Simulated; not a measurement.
Refining one setting for CaBi₄O₈ (Cm, 13 atoms in the cell)

```
Ca(BiO2)4
1.0
    7.73670    -1.70992     0.00000
    7.73670     1.70992     0.00000
   -5.58529     0.00000     8.35295
Ca Bi O
1 4 8
Direct
  0.59499   0.59499   0.11902
  0.39103   0.39103   0.13666
  0.87080   0.87080   0.49630
  0.15631   0.15631   0.48805
  0.62909   0.62909   0.81690
  0.09293   0.09293   0.62506
  0.55940   0.55940   0.33962
  0.46265   0.46265   0.66777
  0.87543   0.87543   0.27581
  0.97228   0.97228   0.08532
  0.21925   0.21925   0.34560
  0.12143   0.12143   0.96436
  0.75736   0.75736   0.61565
```

Computed with HSE06, default PAW files made with PBE (plane waves).

The starting cell comes from a database of computed structures (which also holds hypothetical and non-ambient phases and stackings), without a prior relaxation at this level. Its lattice was rescaled by a random factor within 2.5 % of one. Spin-orbit coupling is off. In the base run, with a pressure of about -5 GPa the cell is away from its equilibrium volume at this level. The program's pressure includes its estimate of the finite-basis (Pulay) stress.

Held fixed: basis.ecutwfc = 30.9 Ry; hamiltonian.xc = hse06; hamiltonian.pseudopotentials = {kind: paw} (the program's default PAW files); scf.occupations.method = fixed.

ΔF is the free energy per atom less that of the last row (3 3 2).

```json
[
 {"kpoints.mp_grid.grid": "1 1 1", "ΔF (meV/atom)": "609.7", "pressure (GPa)": "-1.15", "largest force (eV/Å)": "1.503", "gap on the mesh (eV)": "1.604", "k-points": "1", "iterations": "27"},
 {"kpoints.mp_grid.grid": "2 2 1", "ΔF (meV/atom)": "15.4", "pressure (GPa)": "-5.14", "largest force (eV/Å)": "0.986", "gap on the mesh (eV)": "1.439", "k-points": "3", "iterations": "27"},
 {"kpoints.mp_grid.grid": "3 3 1", "ΔF (meV/atom)": "0.05", "pressure (GPa)": "-5.25", "largest force (eV/Å)": "0.947", "gap on the mesh (eV)": "1.411", "k-points": "4", "iterations": "25"},
 {"kpoints.mp_grid.grid": "3 3 2", "ΔF (meV/atom)": "0.00", "pressure (GPa)": "-5.25", "largest force (eV/Å)": "0.935", "gap on the mesh (eV)": "1.201", "k-points": "8", "iterations": "27"}
]
```

Energy within 2 meV/atom of the last row: from kpoints.mp_grid.grid = 3 3 1 on; the one before it is off by 15 meV/atom. Only the last setting checks this, so the series should go further.

Largest force within 0.02 eV/Å of the last row: from kpoints.mp_grid.grid = 3 3 1 on; the one before it is off by 0.051 eV/Å. Only the last setting checks this, so the series should go further.

Gaps are taken between levels on the mesh.

Keys are those of the program.
